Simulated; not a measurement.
# Decaying states in the gap of Y2TeSO, part 2 of 3

A new crystal, Y2TeSO: structure, gap and complex bands. It is built by putting Te for part of the O in the Y2SO2 structure of space group P-3m1, with the volume rescaled by atomic radii. The parent structure comes from the Materials Project.

r2SCAN DFT, plane waves, PAW files (the session's first sound run).

So far, gap on path (eV): step 3 (the bulk crystal and its band edges) 0.686.

The structure was built from a prototype and need not be the compound's stable phase.

## (4) Complex bands, plane (100), k-mesh 8×4×8

This step: r2SCAN DFT, plane waves, PAW files; complex bands by layer matching along the plane's normal.

The same crystal is laid in a cell whose first two vectors span the (100) plane (indices of the standard conventional cell, whose axes can be ordered otherwise than in the bulk input). At fixed energy and wavevector in the plane the solver finds all kz, real and complex. A few wavevectors are listed, (0, 0), (-0.5, 0) and (0, -0.5) in units of the plane's reciprocal vectors; the slowest state needn't be among them.

The input, input.yaml:

```yaml
crystal:
  lattice:
    - [3.91207431, 0.0, 0.0]
    - [0.0, 8.747180986, 0.0]
    - [1.956037155, 0.0, 3.387955734]
  atoms:
    - { symbol: "Y", position: [0.6666666667, 0.7465863408, 0.6666666667] }
    - { symbol: "Y", position: [0.3333333333, 0.1642219583, 0.3333333333] }
    - { symbol: S, position: [0.0, 0.9849779749, 0.0] }
    - { symbol: O, position: [0.3333333333, 0.7205895217, 0.3333333333] }
    - { symbol: Te, position: [0.6666666667, 0.3836242044, 0.6666666667] }
kpoints:
  mp_grid: { grid: [8, 4, 8] }
scf:
  occupations: { method: fixed }
hamiltonian:
  xc: r2scan
output:
  eigenvalues: true
  transmission:
    leads: [[0, 0]]
    kpoints: [[0.0, 0.0], [-0.5, 0.0], [0.0, -0.5]]
    e_range: [-1.0, 1.69]
    de: 0.05
```

Launch:

```bash
> dft run input.yaml --threads 2 --pin off --max-ram 4096MiB --backend cpu --events-out ev --progress --plain --runs-dir out
```

Run time: 75 s. Hardware: 2 threads of Intel Xeon Platinum 8488C (Sapphire Rapids), shared host; peak memory 1.5 GiB; 2.5 min of CPU time.

This step gave:

- level to which the leads are filled: 0.3430 eV from the Fermi level
- decay constant at the filling level, zone centre: 0.1393 Å⁻¹
- decay constant at the filling level, slowest listed point: 0.1176 Å⁻¹

K parallel (0, 0); values up to 1.5 1/Å, a degenerate pair printed once or twice; energies at which all values exceed this have no row. Im kz of the slowest decaying states against energy, zero at the highest filled level on the SCF mesh:

```
energy (eV)  decay 1 (Å⁻¹)  decay 2 (Å⁻¹)  decay 3 (Å⁻¹)  decay 4 (Å⁻¹)
      -1.00          0.263          0.317          0.438          0.552
      -0.85          0.336          0.438          0.542          0.599
      -0.75          0.347          0.438          0.535          0.603
      -0.60          0.361          0.436          0.525          0.610
      -0.45          0.373          0.432          0.513          0.615
      -0.35          0.380          0.428          0.505          0.612
      -0.20          0.390           0.42          0.493          0.603
      -0.05         0.0143         0.0260          0.398          0.409
       0.00         0.0543         0.0975          0.400          0.405
       0.05         0.0748          0.132          0.401          0.403
       0.20          0.114          0.192          0.334          0.409
       0.30          0.132          0.216          0.299          0.412
       0.45          0.152          0.237          0.240          0.417
       0.60          0.146          0.168          0.255          0.406
       0.70          0.177          0.261          0.391          0.422
       0.85          0.187          0.266          0.366          0.423
       1.00          0.194          0.265          0.337          0.422
       1.10          0.197          0.263          0.315          0.421
       1.25          0.196          0.255          0.281          0.411
       1.40          0.172          0.244          0.255          0.398
       1.50          0.125          0.233          0.255          0.352
       1.65          0.212          0.270          0.373          0.483
```

K parallel (0, 0). Table of Re kz of states that move upwards by energy, zero at the highest filled level on the SCF mesh:

```
energy (eV)  channel 1 (Å⁻¹)  channel 2 (Å⁻¹)
      -1.00           -0.276                -
      -0.95           -0.266                -
      -0.85           -0.741           -0.246
      -0.80           -0.660           -0.236
      -0.70           -0.545           -0.215
      -0.65           -0.498           -0.205
      -0.55           -0.417           -0.183
      -0.50           -0.380           -0.172
      -0.45           -0.346           -0.161
      -0.35           -0.279           -0.136
      -0.30           -0.247           -0.123
      -0.20           -0.179          -0.0932
      -0.15           -0.142          -0.0749
      -0.05                -                -
       0.00                -                -
       0.05                -                -
       0.15                -                -
       0.20                -                -
       0.30                -                -
       0.35                -                -
       0.45                -                -
       0.50                -                -
       0.60                -                -
       0.65                -                -
       0.70           -0.867                -
       0.80           -0.754                -
       0.85           -0.717                -
       0.95           -0.656                -
       1.00           -0.629                -
       1.10           -0.578                -
       1.15           -0.554                -
       1.20           -0.530                -
       1.30           -0.483                -
       1.35           -0.459                -
       1.45           -0.411                -
       1.50           -0.385                -
       1.60           -0.327           0.0685
       1.65           -0.288            0.139
```

K parallel (-0.5, 0); values up to 1.5 1/Å, a degenerate pair printed once or twice; energies at which all values exceed this have no row. Table of Im kz of the slowest decaying states by energy, zero at the highest filled level on the SCF mesh:

```
energy (eV)  decay 1 (Å⁻¹)  decay 2 (Å⁻¹)  decay 3 (Å⁻¹)  decay 4 (Å⁻¹)
     -1.000          0.459          0.538          0.724          0.776
     -0.800         0.0764          0.488          0.550          0.702
     -0.600          0.123          0.514          0.560          0.684
     -0.400          0.146          0.537          0.569          0.670
     -0.200          0.156          0.557          0.578          0.662
      0.000          0.157          0.569          0.589          0.673
      0.200          0.147          0.568          0.621          0.695
      0.400          0.124          0.556          0.611          0.679
      0.600         0.0735          0.538          0.599          0.666
      0.800          0.517          0.587          0.653          0.845
      1.000          0.493          0.574          0.639          0.841
      1.200          0.465          0.561          0.625          0.836
      1.400          0.433          0.547          0.610          0.830
      1.600          0.396          0.533          0.594          0.823
```

K parallel (0, -0.5); values up to 1.5 1/Å, a degenerate pair printed once or twice; energies at which all values exceed this have no row. Table of Im kz of the slowest decaying states by energy, zero at the highest filled level on the SCF mesh:

```
energy (eV)  decay 1 (Å⁻¹)  decay 2 (Å⁻¹)  decay 3 (Å⁻¹)  decay 4 (Å⁻¹)
      -1.00          0.144          0.381          0.533          0.569
      -0.85          0.394          0.531          0.564          0.580
      -0.75          0.403          0.529          0.560          0.587
      -0.60          0.415          0.525          0.553          0.589
      -0.45          0.427          0.518          0.545          0.585
      -0.35          0.434          0.513          0.540          0.583
      -0.20          0.446          0.504          0.531          0.577
      -0.05          0.457          0.491          0.521          0.571
       0.00        0.00266        0.00393          0.460          0.487
       0.05         0.0483         0.0901          0.463          0.481
       0.20         0.0928          0.168          0.463          0.469
       0.30          0.110          0.197          0.448          0.471
       0.45          0.129          0.226          0.418          0.470
       0.60          0.142          0.244          0.318          0.430
       0.70          0.147          0.193          0.251          0.458
       0.85          0.151          0.258          0.442          0.454
       1.00          0.150          0.260          0.426          0.443
       1.10          0.145          0.259          0.414          0.434
       1.25          0.128          0.253          0.396          0.418
       1.40         0.0876          0.243          0.378          0.400
       1.50          0.234          0.366          0.385          0.453
       1.65         0.0513          0.216          0.349          0.360
```

K parallel (0, -0.5). Re kz of states that move upwards against energy, zero at the highest filled level on the SCF mesh:

```
energy (eV)  channel 1 (Å⁻¹)  channel 2 (Å⁻¹)
      -1.00           -0.274                -
      -0.85           -0.657           -0.244
      -0.75           -0.558           -0.224
      -0.60           -0.444           -0.194
      -0.50           -0.380           -0.173
      -0.35           -0.291           -0.140
      -0.25           -0.233           -0.116
      -0.10           -0.137          -0.0707
       0.00                -                -
       0.15                -                -
       0.25                -                -
       0.40                -                -
       0.50                -                -
       0.65                -                -
       0.75                -                -
       0.90           -0.674                -
       1.00           -0.593                -
       1.15           -0.502                -
       1.25           -0.450                -
       1.40           -0.378                -
       1.50           -0.328           0.0487
       1.65                -                -
```

At the listed wavevectors the last open channel is at -0.05 eV and the next at +0.70 eV on the grid. At +0.35 eV, the grid energy nearest the filling level (the middle of the gap on the SCF mesh), the slowest state at the listed wavevectors decays with κ = 0.118 Å⁻¹, its amplitude falling by e over 8.5 Å. Through 1 nm of this crystal that state's transmission falls by exp(−2 × 0.118 Å⁻¹ × 10 Å) = 0.095.

## (5) Decay over the two-dimensional zone

The listed points could miss the slowest state, so one energy near mid-gap is solved on a mesh of 10×4.

input.yaml, as its differences from that of step 4:

```diff
@@ -19,6 +19,2 @@
   eigenvalues: true
-  transmission:
-    leads: [[0, 0]]
-    kpoints: [[0.0, 0.0], [-0.5, 0.0], [0.0, -0.5]]
-    e_range: [-1.0, 1.69]
-    de: 0.05
+  transmission: { leads: [[0, 0]], kmesh: [10, 4], e_range: [0.34, 0.35], de: 0.05 }
```

Wall time 37 s (2 threads); peak memory 1.4 GiB; 74 s of CPU time.

Numbers from this step:

| Item | Value |
| --- | --- |
| least decay constant on the mesh | 0.1163 Å⁻¹ |

Slowest decay constant (1/Å; 0 where a channel is open) over k1 and k2. At 0.3400 eV from the Fermi level.

Values, 4 rows by 10 columns:
```
0.148 0.154 0.185 0.200 0.171 0.126 0.171 0.200 0.185 0.154
0.132 0.153 0.193 0.213 0.192 0.138 0.192 0.213 0.193 0.153
0.148 0.154 0.185 0.200 0.171 0.126 0.171 0.200 0.185 0.154
0.169 0.178 0.202 0.215 0.185 0.116 0.185 0.215 0.202 0.178
```
Columns: k1 (b1) from -0.5 to 0.4; rows upwards: k2 (b2) from -0.5 to 0.25.

The least value on the mesh is 0.116 Å⁻¹ at +0.34 eV. At that energy the listed points give about 0.116 Å⁻¹ by interpolation, so the mesh holds no clearly slower state.

## (6) Decaying states in the gap, plane (101), k-mesh 8×8×8

The same for the (101) plane, at (0, 0) and (-0.5, 0), to see how the decay depends on direction.

The input, input.yaml:

```yaml
crystal:
  lattice:
    - [9.582144886, 0.0, 0.0]
    - [0.798585577, 3.829697963, 0.0]
    - [1.597171154, 1.66506208, 3.159262253]
  atoms:
    - { symbol: "Y", position: [0.2534136592, 0.6666666667, 0.4132530075] }
    - { symbol: "Y", position: [0.8357780417, 0.3333333333, 0.4975552916] }
    - { symbol: S, position: [0.0150220251, 0.0, 0.9849779749] }
    - { symbol: O, position: [0.2794104783, 0.3333333333, 0.053922855] }
    - { symbol: Te, position: [0.6163757956, 0.6666666667, 0.0502908711] }
kpoints:
  mp_grid: { grid: [8, 8, 8] }
scf:
  occupations: { method: fixed }
hamiltonian:
  xc: r2scan
output:
  eigenvalues: true
  transmission:
    leads: [[0, 0]]
    kpoints: [[0.0, 0.0], [-0.5, 0.0]]
    e_range: [-1.0, 1.69]
    de: 0.05
```

It took 64 s on 2 threads; peak memory 1.6 GiB.

Numbers from this step:

```yaml
decay_constant_at_the_filling_level_zone_centre: 0.1456 Å⁻¹
decay_constant_at_the_filling_level_slowest_listed_point: 0.1286 Å⁻¹
```

K parallel (0, 0); values up to 1.5 1/Å, a degenerate pair printed once or twice; energies at which all values exceed this have no row. Im kz of the slowest decaying states against energy, zero at the highest filled level on the SCF mesh:

```
energy (eV)  decay 1 (Å⁻¹)  decay 2 (Å⁻¹)  decay 3 (Å⁻¹)  decay 4 (Å⁻¹)
      -1.00          0.139          0.356          0.410          0.414
      -0.90          0.394          0.414          0.554          0.599
      -0.80          0.404          0.412          0.564          0.592
      -0.70          0.410          0.413          0.573          0.585
      -0.60          0.407          0.420          0.578          0.580
      -0.45          0.401          0.430          0.569          0.574
      -0.35          0.395          0.436          0.562          0.564
      -0.25          0.388          0.441          0.549          0.560
      -0.15          0.380          0.446          0.534          0.556
      -0.05         0.0151         0.0307          0.371          0.450
       0.00         0.0572          0.115          0.366          0.453
       0.05         0.0787          0.155          0.360          0.455
       0.15          0.108          0.207          0.348          0.459
       0.25          0.129          0.240          0.333          0.460
       0.40          0.153          0.272          0.306          0.433
       0.50          0.165          0.282          0.286          0.416
       0.60          0.175          0.251          0.295          0.400
       0.70          0.183          0.202          0.301          0.384
       0.80          0.190          0.222          0.304          0.367
       0.90          0.196          0.291          0.305          0.350
       1.00          0.200          0.303          0.323          0.331
       1.10          0.202          0.299          0.311          0.344
       1.25          0.201          0.277          0.290          0.367
       1.35          0.192          0.255          0.281          0.381
       1.45          0.164          0.240          0.269          0.384
       1.55         0.0902          0.234          0.256          0.365
       1.65          0.235          0.239          0.341          0.400
```

K parallel (0, 0). Re kz of states that move upwards against energy, zero at the highest filled level on the SCF mesh:

```
energy (eV)  channel 1 (Å⁻¹)  channel 2 (Å⁻¹)
      -1.00           -0.297                -
      -0.95           -0.895           -0.286
      -0.85           -0.731           -0.263
      -0.80           -0.678           -0.252
      -0.70           -0.588           -0.230
      -0.65           -0.548           -0.218
      -0.55           -0.472           -0.195
      -0.50           -0.435           -0.183
      -0.45           -0.399           -0.171
      -0.35           -0.326           -0.145
      -0.30           -0.290           -0.130
      -0.20           -0.211          -0.0985
      -0.15           -0.167          -0.0791
      -0.05                -                -
       0.00                -                -
       0.05                -                -
       0.15                -                -
       0.20                -                -
       0.30                -                -
       0.35                -                -
       0.45                -                -
       0.50                -                -
       0.60                -                -
       0.65                -                -
       0.70                -                -
       0.80           -0.804                -
       0.85           -0.732                -
       0.95           -0.651                -
       1.00           -0.621                -
       1.10           -0.568                -
       1.15           -0.544                -
       1.20           -0.521                -
       1.30           -0.476                -
       1.35           -0.453                -
       1.45           -0.406                -
       1.50           -0.379                -
       1.60           -0.310           0.0809
       1.65           -0.229            0.200
```

(Continued in part 3 of 3.)

[Logs are printed without paths, hosts, clocks, repeated set-up lines and the standing remarks that a program may print on its own settings, such as how far it seeks lower states.]

[Hosts, paths, dates, database ids (printed as entryN), source tags and the programs' standing remarks are cut or masked in the printed files.]

[New means built here by substitution; the compound itself may be known and measured.]
